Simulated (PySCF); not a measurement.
GeHF2Br, SMILES [F][GeH]([F])[Br].

The structure is a stationary point at B3LYP-D3(BJ)/def2-SVP. The structure was generated by enumeration, and PubChem lists no compound with its InChIKey, so it may never have been made.

Two levels are set side by side: PBE/def2-TZVPD (PySCF) and ωB97X/def2-TZVPD (PySCF). Same geometry, gas phase. Differences are taken from unrounded values.

```csv
quantity,ωB97X
orbital gap (eV),12.28
highest occupied level (eV),-11.68
lowest empty level (eV),0.60
dipole moment (D),2.22
mean polarisability (bohr³),50.4
```

Task: What does PBE give, and how far is it from ωB97X? (Estimate from the structure and the level; the computed values follow.)

Result: 
```csv
quantity,PBE,PBE minus ωB97X
orbital gap (eV),5.54,-6.75
highest occupied level (eV),-7.98,3.70
lowest empty level (eV),-2.45,-3.05
dipole moment (D),2.08,-0.15
mean polarisability (bohr³),53.5,3.0
```

PBE's occupied levels lie high since its potential decays too fast outside the molecule; exact exchange lowers them and widens the gap. Loosely held outer electrons make PBE densities more polarisable. Differences between two approximate levels are no errors against the true value.

Rough cost on one machine, each run with all the roots and properties that it gave: ωB97X against PBE within a factor of 2.
